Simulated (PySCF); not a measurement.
Gas-phase reaction: 3 B₂O₃ + BH₃ = B(OH)₃ + 3 B₂O₂

Computed with PySCF (xtb for GFN2) and rigid-rotor harmonic-oscillator thermochemistry at 1 bar. † marks an energy on the PBE0/def2-TZVP geometry and frequencies; other levels use their own. MP2 and CCSD(T) freeze the core. All species are closed-shell singlets. MP2 isn't extrapolated to the basis-set limit. CCSD(T) isn't extrapolated to the basis-set limit. Warning, large T1 diagnostic: B₂O₂ (CCSD(T)/def2-SVP†). Warning, point group unlike the PBE0 one: B₂O₃ (GFN2-xTB).

```json
[
 {"level": "CCSD(T)/def2-SVP†", "ΔH°(298 K), kJ": "21"},
 {"level": "GFN2-xTB", "ΔH°(298 K), kJ": "397"},
 {"level": "MP2/def2-SVP†", "ΔH°(298 K), kJ": "…"},
 {"level": "r2SCAN/def2-TZVP†", "ΔH°(298 K), kJ": "50"},
 {"level": "LDA/def2-TZVP†", "ΔH°(298 K), kJ": "…"}
]
```

Question: Complete the blanks.

Answer: 
- MP2/def2-SVP†, ΔH°(298 K), kJ: 25
- LDA/def2-TZVP†, ΔH°(298 K), kJ: 37
